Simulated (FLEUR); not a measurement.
## How a calculation on AlGa₃ (I4/mmm, 4 atoms in the cell) responds to its settings

```
CELL_PARAMETERS angstrom
     -2.01804     2.01804     4.19114
      2.01804    -2.01804     4.19114
      2.01804     2.01804    -4.19114
ATOMIC_POSITIONS crystal
  Al 0.00000 0.00000 0.00000
  Ga 0.75000 0.25000 0.50000
  Ga 0.25000 0.75000 0.50000
  Ga 0.50000 0.50000 0.00000
```

Base run A: LDA (Perdew-Zunger), all-electron FLAPW (FLEUR), scalar-relativistic valence, self-consistent single point.

Its settings: Kmax = 4 1/bohr; GmaxXC = 14 1/bohr; xcFunctional = pz; jspins = 1; l_soc = F; mode = gauss; fermiSmearingEnergy = 0.00367493 Htr; mesh (inpgen div1-3) = 5 5 5; inpgen gamma flag = false; Gmax = 14 1/bohr; numbands = 0; maxIterBroyd = 15; imix = Anderson; alpha = 0.05; precondParam = 0; minDistance = 1e-05 me/bohr^3; ctail = T; kcrel = 0; coretail_lmax = 0; theta = 0.

The starting cell comes from a database of computed structures (which also holds hypothetical and non-ambient phases and stackings), without a prior relaxation at this level. Values depend on the basis (sphere radii, cutoffs, local orbitals), which need not be converged.

ΔE is the total energy (no entropy term) per atom less that of run A. A dash stands where there is no value to compare (another energy zero or no entropy term, no result, no spin, no clean gap, or a mesh too coarse for one). 

These are the values that this program gave, and no reference: the default basis lacks the next d shell.

Runs:
- B: fermiSmearingEnergy: 0.00367493 Htr → 0.00734986 Htr
- C: fermiSmearingEnergy: 0.00367493 Htr → 0.0110248 Htr
- D: mode: gauss → hist; fermiSmearingEnergy: 0.00367493 Htr → 0.00734986 Htr
- E: mode: gauss → hist; fermiSmearingEnergy: 0.00367493 Htr → 0.0110248 Htr
- F: mode: gauss → tetra; fermiSmearingEnergy: 0.00367493 Htr → 0.0001 Htr; kpt_gamma: false → true

Q: What does run B change against A?

A: The total energy goes up by 2.6 meV/atom.

Q: What does run C change against A?

A: The total energy goes up by 6.2 meV/atom.

```
run  ΔE (meV/atom)
---  -------------
A             0.00
B              2.6
C              6.2
D                –
E                –
F                –
```
